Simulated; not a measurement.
Complexes with [SiH4] (SMILES), at minima found by a random search and relaxed with B3LYP-D3(BJ)/def2-TZVP or GFN2-xTB; rigid monomers, counterpoise for basis-set methods; #1 marks a second minimum.

Comparison levels: MP2/CBS(aug-cc-pV(D+d)Z, aug-cc-pV(T+d)Z) + ΔCCSD(T)/aug-cc-pV(D+d)Z for [SiH4] ··· C=C=C #1, [SiH4] ··· NC=O, [SiH4] ··· O[SiH3]; MP2/CBS(aug-cc-pV(T+d)Z, aug-cc-pV(Q+d)Z) + ΔCCSD(T)/aug-cc-pV(D+d)Z for C ··· [SiH4] #1, [SiH4] ··· C#C #1, [SiH4] ··· [C-]#[O+] #1; MP2/CBS(aug-cc-pV(T+d)Z, aug-cc-pV(Q+d)Z) + ΔCCSD(T)/aug-cc-pV(T+d)Z for O ··· [SiH4] #1, Cl ··· [SiH4] #1. Inner cores are frozen. CBS: X⁻³ on the correlation energy. It is one level among others.

Codes: unnamed code, PySCF. Each number belongs to the level named with it.

| system | M06-2X/def2-TZVPPD | BLYP-D3(BJ)/def2-TZVPPD | MP2/aug-cc-pV(D+d)Z | BP86/6-31G* (no counterpoise) | comparison level |
|---|---|---|---|---|---|
| C ··· [SiH4] #1 | -0.79 | -0.77 | -0.55 | 0.69 | -0.81 |
| [SiH4] ··· C#C #1 | -1.34 | -1.23 | -0.98 | -0.09 | -1.23 |
| [SiH4] ··· C=C=C #1 | -1.97 | -1.89 | -1.49 | 0.22 | … |
| [SiH4] ··· NC=O | -3.06 | -2.69 | -2.30 | -1.96 | … |
| O ··· [SiH4] #1 | -2.06 | -1.31 | -1.17 | -2.63 | -1.67 |
| [SiH4] ··· O[SiH3] | -1.72 | -2.07 | -0.89 | 0.43 | -1.55 |
| [SiH4] ··· [C-]#[O+] #1 | -0.44 | -0.54 | -0.37 | 0.04 | -0.55 |
| Cl ··· [SiH4] #1 | -1.01 | -0.91 | -0.60 | 0.43 | -0.95 |

**Question.** Values are the interaction energy in kcal/mol. What belongs in the gaps?

**Answer.** 
- [SiH4] ··· C=C=C #1, comparison level: -1.78
- [SiH4] ··· NC=O, comparison level: -2.85
